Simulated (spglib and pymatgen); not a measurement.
**BaSiPt structure problem**

An unreduced description of a crystal follows.

```xyz
12
Lattice="-6.6917 6.6917 6.6917 6.6917 0.0000 6.6917 6.6917 0.0000 0.0000" Properties=species:S:1:pos:R:3 pbc="T T T"
Ba     5.4348     1.4611     2.9413
Ba     2.0890     3.2656     4.4827
Ba     3.8934     4.8070     7.8286
Ba     0.5476     6.6115    12.9789
Pt     3.6234     6.3415    11.4444
Pt     5.7048     2.9956     6.0172
Pt     0.2776     5.0770     9.3631
Pt     9.0507     1.7311     8.0986
Si     5.3149     4.6871    11.0545
Si     4.0134     1.3412     6.4071
Si     7.3592     3.3855     7.7087
Si     8.6608     0.0397     3.0613
```

**Question.** Determine the space group and list the independent atoms.

**Answer.** Cubic, point group 23, Pearson symbol cP12; the primitive cell holds 12 atoms. Sites, in one of the equivalent choices of origin:

Space group P2₁3 (No. 198); a = b = c = 6.692 Å, α = β = γ = 90.00°

```csv
atom,site,symmetry,x,y,z
Ba,4a,.3.,0.8848,0.8848,0.8848
Si,4a,.3.,0.5972,0.5972,0.5972
Pt,4a,.3.,0.1555,0.1555,0.1555
```

Coordinates from mp-1101912 of the Materials Project (computed, not measured). Analysis: spglib and pymatgen, 0.01 Å.
